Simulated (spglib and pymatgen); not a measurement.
A powder of Li3ErCl6 is trigonal.

Simulated powder pattern, Cu Kα1, λ = 1.54056 Å (kinematic, ideal powder, no thermal factors, no anomalous dispersion; the 18 strongest lines at most, above 1 %, up to 2θ = 90°):

```json
[
 {"2θ (°)": "16.09", "I/Imax (%)": "100"},
 {"2θ (°)": "17.40", "I/Imax (%)": "99"},
 {"2θ (°)": "21.85", "I/Imax (%)": "15"},
 {"2θ (°)": "23.78", "I/Imax (%)": "45"},
 {"2θ (°)": "28.85", "I/Imax (%)": "50"},
 {"2θ (°)": "31.81", "I/Imax (%)": "65"},
 {"2θ (°)": "32.50", "I/Imax (%)": "24"},
 {"2θ (°)": "33.90", "I/Imax (%)": "40"},
 {"2θ (°)": "37.10", "I/Imax (%)": "29"},
 {"2θ (°)": "41.26", "I/Imax (%)": "69"},
 {"2θ (°)": "43.46", "I/Imax (%)": "20"},
 {"2θ (°)": "44.00", "I/Imax (%)": "21"},
 {"2θ (°)": "44.56", "I/Imax (%)": "16"},
 {"2θ (°)": "49.64", "I/Imax (%)": "35"},
 {"2θ (°)": "53.48", "I/Imax (%)": "20"},
 {"2θ (°)": "66.47", "I/Imax (%)": "16"},
 {"2θ (°)": "82.86", "I/Imax (%)": "15"},
 {"2θ (°)": "87.32", "I/Imax (%)": "15"}
]
```

Problem. What lattice and cell parameters give these lines?

Solution. Centring P, a = b = 11.0096 Å, c = 6.0240 Å, α = β = 90.00°, γ = 120.00°. Lines: 16.09° (1 1 -2 0), 17.40° (0 1 -1 1)+(1 0 -1 1), 21.85° (1 1 -2 1), 23.78° (2 0 -2 1)+(0 2 -2 1), 28.85° (1 2 -3 1)+(2 1 -3 1), 31.81° (3 0 -3 1)+(0 3 -3 1), 32.50° (2 2 -4 0), 33.90° (1 1 -2 2), 37.10° (3 1 -4 1)+(1 3 -4 1), 41.26° (0 3 -3 2)+(3 0 -3 2), 43.46° (4 1 -5 0), 44.00° (2 3 -5 1)+(3 2 -5 1), 44.56° (2 2 -4 2), 49.64° (3 3 -6 0), 53.48° (4 1 -5 2)+(1 4 -5 2), 66.47° (6 0 -6 2)+(0 6 -6 2), 82.86° (3 3 -6 4), 87.32° (3 6 -9 2)+(6 3 -9 2). The structure behind the pattern has space group P321 (No. 150); the lines alone need not fix it.

Structure: Materials Project mp-676361, relaxed with DFT. (spglib and pymatgen; tolerance 0.01 Å.)
